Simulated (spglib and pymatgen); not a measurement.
Simulated powder pattern, Cu Kα, λ = 1.54184 Å (kinematic, ideal powder, no thermal factors, no anomalous dispersion; the 14 strongest lines at most, above 1 %, up to 2θ = 90°):

```tsv
2θ (°)	I/Imax (%)
23.73	45
24.28	56
24.69	80
27.43	59
27.82	67
27.88	51
28.70	100
29.11	53
29.26	48
30.06	31
32.30	38
40.97	32
43.66	51
48.19	28
```

Q: Which structure gives this pattern?
A) Li2In2GeSe6, Cc (No. 9), a = 12.9768 Å, b = 7.6188 Å, c = 12.8857 Å, α = γ = 90.00°, β = 109.72°
B) In2Ag2GeSe6, Cc (No. 9), a = 13.0083 Å, b = 7.6847 Å, c = 12.9466 Å, α = γ = 90.00°, β = 109.41°
C) K2Ag2GeSe4, Fddd, origin choice 1 (No. 70), a = 6.7142 Å, b = 14.1728 Å, c = 22.1582 Å, α = β = γ = 90.00°
D) Na2In2GeSe6, Cc (No. 9), a = 12.9836 Å, b = 8.3021 Å, c = 13.0685 Å, α = γ = 90.00°, β = 108.81°

A: B, In2Ag2GeSe6, Cc (No. 9), a = 13.0083 Å, b = 7.6847 Å, c = 12.9466 Å, α = γ = 90.00°, β = 109.41°

Other candidates: Li2In2GeSe6, DFT-relaxed, Materials Project mp-1191200; Na2In2GeSe6, DFT-relaxed, Materials Project mp-1190429; K2Ag2GeSe4, DFT-relaxed, Materials Project mp-1188845.

Structure: Materials Project mp-505607, relaxed with DFT. Worked out with spglib and pymatgen to 0.01 Å.
